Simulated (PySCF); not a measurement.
CCl$_{2}$F$_{2}$, triplet, at the geometry of the source list (a higher spin typed on purpose: for a closed-shell molecule this is an excited state); MP2/def2-SVPD (PySCF).

Input for PySCF:
```python
from pyscf import gto, scf, mp

mol = gto.Mole()
mol.atom = '''
    F    -0.063700   -0.925900   -1.022100
    C    -0.007300   -0.080000    0.004100
    F    -0.094600   -0.813500    1.111400
    Cl   -1.373000    1.040800   -0.074700
    Cl    1.538700    0.778600   -0.018700
'''
mol.basis = 'def2-svpd'
mol.charge = 0
mol.spin = 2
mol.verbose = 4
mol.build()

mf = scf.UHF(mol)
mf.kernel()

pt = mp.MP2(mf)
pt.kernel()
print('E(MP2) = %.10f' % pt.e_tot)
```

What the program printed (banner, timings and long lists left out):

```
PySCF version 2.14.0

[INPUT] verbose = 4
[INPUT] num. atoms = 5
[INPUT] num. electrons = 58
[INPUT] charge = 0
[INPUT] spin (= nelec alpha-beta = 2S) = 2
[INPUT] symmetry False subgroup None
[INPUT] Mole.unit = angstrom
[INPUT] Symbol           X                Y                Z      unit          X                Y                Z       unit  Magmom
[INPUT]  1 F     -0.063700000000  -0.925900000000  -1.022100000000 AA   -0.120375554135  -1.749697418735  -1.931489071918 Bohr   0.0
[INPUT]  2 C     -0.007300000000  -0.080000000000   0.004100000000 AA   -0.013795000709  -0.151178089965   0.007747877111 Bohr   0.0
[INPUT]  3 F     -0.094600000000  -0.813500000000   1.111400000000 AA   -0.178768091384  -1.537292202334   2.100241614842 Bohr   0.0
[INPUT]  4 Cl    -1.373000000000   1.040800000000  -0.074700000000 AA   -2.594593969028   1.966826950447  -0.141162541505 Bohr   0.0
[INPUT]  5 Cl     1.538700000000   0.778600000000  -0.018700000000 AA    2.907721587868   1.471340760586  -0.035337878529 Bohr   0.0

nuclear repulsion = 303.565314050594
number of shells = 48
number of NR pGTOs = 186
number of NR cGTOs = 120
basis = def2-svpd
ecp = {}

******** <class 'pyscf.scf.uhf.UHF'> ********
method = UHF
initial guess = minao
damping factor = 0
level_shift factor = 0
DIIS = <class 'pyscf.scf.diis.CDIIS'>
diis_start_cycle = 1
diis_space = 8
diis_damp = 0
SCF conv_tol = 1e-09
SCF conv_tol_grad = None
SCF max_cycles = 50
direct_scf = True
direct_scf_tol = 1e-13
number electrons alpha = 30  beta = 28
Set gradient conv threshold to 3.16228e-05
init E= -1155.97884295604

cycle= 1 E= -1154.78993724044  delta_E= 1.19  |g|= 0.625  |ddm|= 8.97
cycle= 2 E= -1154.90692986524  delta_E= -0.117  |g|= 0.481  |ddm|= 8.22
cycle= 3 E= -1154.99992826827  delta_E= -0.093  |g|= 0.0588  |ddm|= 1.01
cycle= 4 E= -1155.00602559206  delta_E= -0.0061  |g|= 0.0254  |ddm|= 1.55
cycle= 5 E= -1155.00739408641  delta_E= -0.00137  |g|= 0.0122  |ddm|= 0.58
cycle= 6 E= -1155.00778707181  delta_E= -0.000393  |g|= 0.00547  |ddm|= 0.234
cycle= 7 E= -1155.007859383  delta_E= -7.23e-05  |g|= 0.00249  |ddm|= 0.0587
cycle= 8 E= -1155.0078779633  delta_E= -1.86e-05  |g|= 0.0013  |ddm|= 0.0202
cycle= 9 E= -1155.0078858992  delta_E= -7.94e-06  |g|= 0.000681  |ddm|= 0.00931
cycle= 10 E= -1155.00788895416  delta_E= -3.05e-06  |g|= 0.000354  |ddm|= 0.00684
cycle= 11 E= -1155.00788969945  delta_E= -7.45e-07  |g|= 0.000326  |ddm|= 0.00325
cycle= 12 E= -1155.00789003562  delta_E= -3.36e-07  |g|= 0.000348  |ddm|= 0.0014
cycle= 13 E= -1155.00788951967  delta_E= 5.16e-07  |g|= 0.000284  |ddm|= 0.00242
cycle= 14 E= -1155.00788906508  delta_E= 4.55e-07  |g|= 0.000147  |ddm|= 0.00435
cycle= 15 E= -1155.00788902284  delta_E= 4.22e-08  |g|= 5.72e-05  |ddm|= 0.00221
cycle= 16 E= -1155.00788902456  delta_E= -1.72e-09  |g|= 2.68e-05  |ddm|= 0.000545
cycle= 17 E= -1155.00788902523  delta_E= -6.71e-10  |g|= 1.29e-05  |ddm|= 0.000177
Extra cycle  E= -1155.00788902546  delta_E= -2.24e-10  |g|= 8.04e-06  |ddm|= 7.81e-05
converged SCF energy = -1155.00788902546  <S^2> = 2.0350948  2S+1 = 3.023306

******** <class 'pyscf.mp.ump2.UMP2'> ********
nocc = (np.int64(30), np.int64(28)), nmo = (120, 120)
E(UMP2) = -1155.85819077596  E_corr = -0.850301750504639
E(SCS-UMP2) = -1155.81816216461  E_corr = -0.810273139151129
E_corr(same-spin) = -0.242410340139736
E_corr(oppo-spin) = -0.607891410364903
E(MP2) = -1155.8581907760
```
